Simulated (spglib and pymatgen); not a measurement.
Film: Zr6FeSb2, P-62m (No. 189), a = b = 7.7796 Å, c = 3.6909 Å, α = β = 90.00°, γ = 120.00°.

Substrate: TiO2, P4₂/mnm (No. 136), a = b = 4.5998 Å, c = 2.9592 Å, α = β = γ = 90.00°; face (100).

Task: How well do low-index faces of Zr6FeSb2 match TiO2 (100)? Give a small common cell within about 3 % in length and 1 % in angle.

Result: This is not unique; one that fits is lattice matching after Zur and McGill, cells up to 250 Å², about 3 % in length and 1 % in angle, strain as put on the film; geometry alone, chemistry at the interface ignored.

```json
[
 {"film face": "(001)", "film meshes": "none", "substrate meshes": "–", "area (Å²)": "–", "side 1 (Å)": "–", "side 2 (Å)": "–", "angle (°)": "–", "strain 1 (%)": "–", "strain 2 (%)": "–"},
 {"film face": "(100)", "film meshes": "none", "substrate meshes": "–", "area (Å²)": "–", "side 1 (Å)": "–", "side 2 (Å)": "–", "angle (°)": "–", "strain 1 (%)": "–", "strain 2 (%)": "–"},
 {"film face": "(110)", "film meshes": "4", "substrate meshes": "15", "area (Å²)": "204.2", "side 1 (Å)": "13.80", "side 2 (Å)": "14.80", "angle (°)": "90.0", "strain 1 (%)": "+2.4", "strain 2 (%)": "+0.2"},
 {"film face": "(101)", "film meshes": "none", "substrate meshes": "–", "area (Å²)": "–", "side 1 (Å)": "–", "side 2 (Å)": "–", "angle (°)": "–", "strain 1 (%)": "–", "strain 2 (%)": "–"}
]
```

TiO2: Coordinates from mp-2657 of the Materials Project (computed, not measured).

Coordinates from mp-12962 of the Materials Project (computed, not measured). By spglib and pymatgen, symprec 0.01 Å.
